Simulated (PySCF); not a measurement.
Gas-phase reaction: SnH3F + 2 SnF4 ⇌ 3 SnF2 + 3 HF

Computed with PySCF and rigid-rotor harmonic-oscillator thermochemistry at 1 bar. † marks an energy on the PBE0/def2-TZVP geometry and frequencies; other levels use their own. MP2 and CCSD(T) freeze the core. All species are closed-shell singlets. Sn: scalar-relativistic def2 core potential, no spin-orbit coupling. SnH3F: computed as isolated molecules; such fragments, hydroxides, amides, oligomers or adducts are transient or little studied in the gas. MP2 isn't extrapolated to the basis-set limit; its ΔH°(298 K) is 5.5 kJ in def2-SVP and -98.9 kJ in def2-TZVPP. CCSD(T) isn't extrapolated to the basis-set limit; its ΔH°(298 K) is -37.8 kJ in def2-SVP and -67.7 kJ in def2-TZVPP. The harmonic model lacks anharmonicity and excited electronic states, which grow with temperature; levels with a mode under 35 cm⁻¹ are left out.

ΔH° and ΔS° at 298 K: CCSD(T)/def2-TZVPP† -68 kJ, 453 J/K; M06-2X/def2-TZVP† -24 kJ, 453 J/K; MP2/def2-TZVPP† -99 kJ, 453 J/K; PBE/def2-SVP -83 kJ, 446 J/K; PBE/def2-TZVP† -120 kJ, 453 J/K; PBE0/def2-QZVP† -94 kJ, 453 J/K.

Q: With the heat capacities included, give log10 K (1 bar) at 500, 600, 800, 1200, 1600 K from CCSD(T)/def2-TZVPP†, M06-2X/def2-TZVP†, MP2/def2-TZVPP†, PBE/def2-SVP, PBE/def2-TZVP†, PBE0/def2-QZVP†.

A: 
```json
[
 {"T (K)": "500", "CCSD(T)/def2-TZVPP†": "30.7", "M06-2X/def2-TZVP†": "26.2", "MP2/def2-TZVPP†": "34.0", "PBE/def2-SVP": "31.9", "PBE/def2-TZVP†": "36.2", "PBE0/def2-QZVP†": "33.4"},
 {"T (K)": "600", "CCSD(T)/def2-TZVPP†": "29.5", "M06-2X/def2-TZVP†": "25.7", "MP2/def2-TZVPP†": "32.2", "PBE/def2-SVP": "30.4", "PBE/def2-TZVP†": "34.1", "PBE0/def2-QZVP†": "31.8"},
 {"T (K)": "800", "CCSD(T)/def2-TZVPP†": "27.9", "M06-2X/def2-TZVP†": "25.0", "MP2/def2-TZVPP†": "29.9", "PBE/def2-SVP": "28.4", "PBE/def2-TZVP†": "31.3", "PBE0/def2-QZVP†": "29.6"},
 {"T (K)": "1200", "CCSD(T)/def2-TZVPP†": "26.0", "M06-2X/def2-TZVP†": "24.1", "MP2/def2-TZVPP†": "27.4", "PBE/def2-SVP": "26.2", "PBE/def2-TZVP†": "28.3", "PBE0/def2-QZVP†": "27.1"},
 {"T (K)": "1600", "CCSD(T)/def2-TZVPP†": "24.9", "M06-2X/def2-TZVP†": "23.4", "MP2/def2-TZVPP†": "25.9", "PBE/def2-SVP": "24.9", "PBE/def2-TZVP†": "26.6", "PBE0/def2-QZVP†": "25.7"}
]
```
